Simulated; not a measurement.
A model phase of SiRu is cubic.

Simulated powder pattern, Co Kα, λ = 1.79026 Å (kinematic, ideal powder, no thermal factors, no anomalous dispersion; the 18 strongest lines at most, above 1 %, up to 2θ = 90°):

```tsv
2θ (°)	I/Imax (%)
37.24	65
43.27	100
62.85	65
75.38	25
79.37	23
```

Problem. Assign Miller indices and find the cell.

Solution. With 1/d² = (h² + k² + l²)/a², the values of sin²θ stand in the ratios 3 : 4 : 8 : 11 : 12. Centring F, a = b = c = 4.8558 Å, α = β = γ = 90.00°. Lines: 37.24° (111), 43.27° (200), 62.85° (220), 75.38° (311), 79.37° (222). The structure behind the pattern has space group Fm-3m (No. 225); the lines alone need not fix it.

Cell and atoms are relaxed ones (r2SCAN, not spin-polarised, no dispersion term). This is a model phase: the elements were set into a structure type, and it need not exist. Analysis: spglib and pymatgen, 0.01 Å.
